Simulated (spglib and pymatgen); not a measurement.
LuSiPt2 in Pnma

Space group Pnma (No. 62); a = 7.1479 Å, b = 6.9235 Å, c = 5.4304 Å, α = β = γ = 90.00°

```json
[
 {"atom": "Lu", "site": "4c", "symmetry": ".m.", "x": "0.0253", "y": "0.2500", "z": "0.8635"},
 {"atom": "Si", "site": "4c", "symmetry": ".m.", "x": "0.3810", "y": "0.2500", "z": "0.1343"},
 {"atom": "Pt", "site": "8d", "symmetry": "1", "x": "0.1841", "y": "0.0498", "z": "0.4096"}
]
```

The cell is strained by +3 % along [010]; perpendicular directions and fractional coordinates are kept.

Problem. Give the symmetry of the changed crystal and its independent sites.

Solution. Orthorhombic, point group mmm (order 8, from 8), Pearson symbol oP16. Geometry alone; nothing is said of energy. Sites in one of the equivalent settings:

Space group Pnma (No. 62); a = 7.1479 Å, b = 7.1312 Å, c = 5.4304 Å, α = 90.00°, β = 90.00°, γ = 90.00°

| atom | site | symmetry | x | y | z |
|---|---|---|---|---|---|
| Lu | 4c | .m. | 0.0253 | 0.2500 | 0.8635 |
| Si | 4c | .m. | 0.3810 | 0.2500 | 0.1343 |
| Pt | 8d | 1 | 0.1841 | 0.0498 | 0.4096 |

Coordinates from mp-1105597 of the Materials Project (computed, not measured). Analysis: spglib and pymatgen, 0.01 Å.
